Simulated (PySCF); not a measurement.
Gas-phase reaction: trisilylamine + 2 SiH2 ⇌ H2SiNH + 2 Si2H5

Computed with PySCF and rigid-rotor harmonic-oscillator thermochemistry at 1 bar. † marks an energy on the PBE0/def2-TZVP geometry and frequencies; other levels use their own. MP2 freezes the core. Open shells (unrestricted): Si2H5 (multiplicity 2); the rest are closed-shell singlets. B3LYP is the form with VWN-RPA correlation. H2SiNH, Si2H5: computed as isolated molecules; such fragments, hydroxides, amides, oligomers or adducts are transient or little studied in the gas. MP2 isn't extrapolated to the basis-set limit; its ΔH°(298 K) is 145.1 kJ in def2-SVP and 154.1 kJ in def2-TZVPP. The harmonic model lacks anharmonicity and excited electronic states, which grow with temperature; levels with a mode under 35 cm⁻¹ are left out. Internal rotation in trisilylamine, Si2H5 is treated as a harmonic vibration of one conformer, which makes the entropy rough.

ΔH° and ΔS° at 298 K: B3LYP/def2-TZVP† 139 kJ, 48 J/K; BLYP/def2-TZVP† 118 kJ, 48 J/K; MP2/def2-SVP† 145 kJ, 48 J/K; MP2/def2-TZVPP† 154 kJ, 48 J/K; PBE/def2-SVP 78 kJ, 41 J/K; PBE0/def2-SVP† 101 kJ, 48 J/K.

**Question.** With the heat capacities included, give log10 K (1 bar) at 500, 800, 1400, 2000, 2500 K from B3LYP/def2-TZVP†, BLYP/def2-TZVP†, MP2/def2-SVP†, MP2/def2-TZVPP†, PBE/def2-SVP, PBE0/def2-SVP†.

**Answer.** 
| T (K) | B3LYP/def2-TZVP† | BLYP/def2-TZVP† | MP2/def2-SVP† | MP2/def2-TZVPP† | PBE/def2-SVP | PBE0/def2-SVP† |
|---|---|---|---|---|---|---|
| 500 | -11.9 | -9.8 | -12.6 | -13.5 | -5.9 | -8.0 |
| 800 | -6.4 | -5.1 | -6.8 | -7.4 | -2.8 | -4.0 |
| 1400 | -2.5 | -1.7 | -2.7 | -3.0 | -0.6 | -1.1 |
| 2000 | -0.9 | -0.4 | -1.1 | -1.3 | 0.3 | 0.1 |
| 2500 | -0.2 | 0.2 | -0.3 | -0.5 | 0.7 | 0.6 |
